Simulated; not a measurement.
Species: C2H2ClF3, charge 0, multiplicity 1. SMILES: FC(F)(F)CCl
Structure (B3LYP-D3(BJ)/def2-TZVP minimum search):
```
C
F 1 1.3404
F 1 1.3404 2 107.98
F 1 1.3512 2 107.61 3 -115.90
C 1 1.5161 2 112.41 3 124.57
H 5 1.0865 1 108.64 2 59.01
H 5 1.0865 6 110.20 1 -118.91
Cl 5 1.7801 6 108.69 7 -119.02
```
Charge 0, spin multiplicity 1.

Computed values are from the program. Correlated levels leave the core frozen unless marked. UHF or UKS for open shells. Spin-orbit coupling is left out. Non-relativistic. CBS marks a two-point X^-3 extrapolation of the correlation energy; Hartree-Fock from the larger set. [CCSD(T)-MP2]/basis is that difference in the basis named.

| Quantity | Value |
|---|---|
| atomisation energy De | 3071.3 kJ/mol at RI-MP2/CBS(aug-cc-pV(T+d)Z,aug-cc-pV(Q+d)Z)+[CCSD(T)-MP2]/aug-cc-pV(T+d)Z |
| total energy | -836.4616 Eh at RI-MP2/CBS(aug-cc-pV(T+d)Z,aug-cc-pV(Q+d)Z)+[CCSD(T)-MP2]/aug-cc-pV(T+d)Z |
| dipole moment | 1.90 D at CCSD(T)/aug-cc-pV(D+d)Z |
| T1 diagnostic | 0.012 at CCSD/aug-cc-pV(T+d)Z |
